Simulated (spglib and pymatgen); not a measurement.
Space group Pnma (No. 62); a = 7.198 Å, b = 4.558 Å, c = 7.990 Å, α = 90.00°, β = 90.00°, γ = 90.00°

| atom | site | symmetry | x | y | z |
|---|---|---|---|---|---|
| Y | 4c | .m. | 0.0099 | 0.2500 | 0.3023 |
| Sn | 4c | .m. | 0.1798 | 0.2500 | 0.9158 |
| Pt | 4c | .m. | 0.2158 | 0.7500 | 0.0895 |

Problem. Which lines does a powder of this crystal give with Mo Kα radiation (λ = 0.71073 Å)?

Solution. Simulated powder pattern, Mo Kα, λ = 0.71073 Å (kinematic, ideal powder, no thermal factors, no anomalous dispersion; the 30 strongest lines at most, above 1 %, up to 2θ = 45°):

```tsv
2θ (°)	d (Å)	I/Imax (%)	hkl
7.62	5.348	13	(101)
10.30	3.959	17	(011)
11.33	3.599	29	(200)
11.68	3.493	11	(102)
11.76	3.469	19	(111)
14.73	2.772	44	(112)
15.27	2.674	36	(202)
15.34	2.663	100	(211)
17.78	2.299	95	(013)
17.79	2.298	37	(301)
17.94	2.279	58	(020)
19.95	2.052	11	(311)
21.13	1.938	37	(213)
21.27	1.925	12	(220)
21.85	1.875	19	(312)
23.48	1.746	10	(204)
23.65	1.734	22	(222)
25.37	1.618	28	(321)
28.28	1.455	29	(314)
29.71	1.386	10	(224)
29.87	1.379	16	(231)
31.24	1.320	19	(033)
31.77	1.298	23	(512)
33.06	1.249	9.7	(206)
33.34	1.239	9.9	(233)
34.36	1.203	8.7	(521)
37.87	1.095	13	(226)
38.43	1.080	11	(334)
41.16	1.011	10.0	(532)
43.06	0.968	11	(525)
```

Structure: Materials Project mp-22275, relaxed with DFT. By spglib and pymatgen, symprec 0.01 Å.
